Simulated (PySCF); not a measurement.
Gas-phase reaction: H2CSiH2 + C4H10 (isobutane) ⇌ CH3SiH3 + C4H8 (trans-2-butene)

Computed with PySCF (xtb for GFN2) and rigid-rotor harmonic-oscillator thermochemistry at 1 bar. † marks an energy on the PBE0/def2-TZVP geometry and frequencies; other levels use their own. CCSD(T) freezes the core. 6-31G* has spherical d functions here. All species are closed-shell singlets. B3LYP is the form with VWN-RPA correlation. H2CSiH2: computed as isolated molecules; such fragments, hydroxides, amides, oligomers or adducts are transient or little studied in the gas. CCSD(T) isn't extrapolated to the basis-set limit. The harmonic model lacks anharmonicity and excited electronic states, which grow with temperature; levels with a mode under 35 cm⁻¹ are left out. Internal rotation in C4H10 (isobutane), CH3SiH3, C4H8 (trans-2-butene) is treated as a harmonic vibration of one conformer, which makes the entropy rough.

| level | ΔE electronic, kJ | ΔH°(298 K), kJ | ΔS°(298 K), J/K | ΔG°(1400 K), kJ |
|---|---|---|---|---|
| B3LYP/6-31G* | -97 | -104 | 9 | -118 |
| B3LYP/def2-TZVP† | -103 | -109 | 9 | -124 |
| CCSD(T)/def2-SVP† | -85 | -92 | 9 | -107 |
| GFN2-xTB | -76 | -83 | 10 | -99 |
| HF/def2-TZVP† | -126 | -132 | 9 | -147 |
| PBE/def2-SVP | -91 | -98 | 10 | -113 |
| r2SCAN/def2-TZVP† | -94 | -101 | 9 | -115 |
| ωB97M-V/def2-TZVP† | -95 | -102 | 9 | -117 |
| ωB97X-V/def2-TZVP† | -100 | -106 | 9 | -121 |
ΔH° is lowest at HF/def2-TZVP† and highest at GFN2-xTB. No reference value is set beside these.
